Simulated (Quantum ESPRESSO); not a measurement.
```
CELL_PARAMETERS angstrom
      3.70528     0.00000     0.00000
     -1.85264     3.20886     0.00000
      0.00000     0.00000     6.47183
ATOMIC_POSITIONS crystal
  Sr 0.33333 0.66667 0.25000
  Ba 0.66667 0.33333 0.75000
  O  0.00000 0.00000 0.48726
  O  0.00000 0.00000 0.01274
```
The cell was made here from a computed Materials Project entry: one of 2 Ba replaced by Sr, cell and atoms relaxed (PBE without dispersion, pw.x of a modified build of Quantum ESPRESSO, symmetry kept). The parent is BaO in P6₃/mmc; whether this form has been observed was not checked. The swapped cell is a model, not a known phase. Stability against distortions was not tested.

A lattice sum over point charges, one formal value an element (Ba +2, O -2, Sr +2), with no Sternheimer factor, costs far less than a self-consistent run. Taken along the main axis of each site's self-consistent tensor, it gives:

| site | V along that axis, point charges (a.u.) |
|---|---|
| Sr (atom 1) | 0.000 |
| Ba (atom 2) | -0.016 |
| O (atoms 3, 4) | -0.002 |

Problem. How do the values of the PAW reconstruction of the field gradient on a scalar-relativistic PBE ground state (Quantum ESPRESSO, JTH datasets) compare?

Solution. 
```
site  Vzz, PAW (a.u.)  PAW over point charges
----  ---------------  ----------------------
Sr             -0.316                       –
Ba             -1.777                     110
O              -0.050                       –
```
  Cores are frozen. Against all-electron runs on small test molecules, this scheme's |Vzz| missed by −2 to +6 % on O. Sr, Ba had no test against all-electron runs. Spin–orbit coupling is left out, a limit on Ba.
